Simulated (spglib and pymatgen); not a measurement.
Total pair distribution g(r) of the ideal crystal, all pairs weighted alike, broadened by a Gaussian of σ = 0.08 Å:

```
r (Å) | g(r)
      2.5 |  0.00
      2.6 | # 0.14
      2.7 | ######## 1.05
      2.8 | ############ 1.62
      2.9 | ###### 0.74
      3.0 | ############## 1.78
      3.1 | ############################## 3.89
      3.2 | ######################## 3.09
      3.3 | ############### 1.89
      3.4 | ################# 2.24
      3.5 | ##################### 2.66
      3.6 | ######### 1.13
      3.7 | # 0.12
      3.8 |  0.00
      3.9 | # 0.08
      4.0 | ####### 0.86
      4.1 | ############### 1.92
      4.2 | ####### 0.91
      4.3 | # 0.09
      4.4 | # 0.09
      4.5 | ### 0.44
      4.6 | #### 0.54
      4.7 | # 0.18
      4.8 | ## 0.29
      4.9 | ######### 1.15
      5.0 | ############ 1.62
      5.1 | ############ 1.54
      5.2 | ############# 1.65
      5.3 | ########## 1.29
      5.4 | #### 0.47
      5.5 | ### 0.42
      5.6 | #### 0.53
      5.7 | ####### 0.92
      5.8 | ############# 1.68
      5.9 | ########## 1.30
      6.0 | ######### 1.12
```

Q: Pick the candidate that matches the pair distribution.
A. CeMgAu, P-62m (No. 189), a = b = 7.8696 Å, c = 4.1100 Å, α = β = 90.00°, γ = 120.00°
B. CeMgGa, P-62m (No. 189), a = b = 7.4789 Å, c = 4.5330 Å, α = β = 90.00°, γ = 120.00°
C. CeMgPd, P-62m (No. 189), a = b = 7.6704 Å, c = 4.1054 Å, α = β = 90.00°, γ = 120.00°
D. CeMgTl, P-62m (No. 189), a = b = 7.7634 Å, c = 4.7951 Å, α = β = 90.00°, γ = 120.00°

A: A, CeMgAu, P-62m (No. 189), a = b = 7.8696 Å, c = 4.1100 Å, α = β = 90.00°, γ = 120.00°

Other candidates: CeMgPd, DFT-relaxed, Materials Project mp-19731; CeMgTl, DFT-relaxed, Materials Project mp-21518; CeMgGa, DFT-relaxed, Materials Project mp-21375.

Structure: Materials Project mp-759835, relaxed with DFT. Worked out with spglib and pymatgen to 0.01 Å.
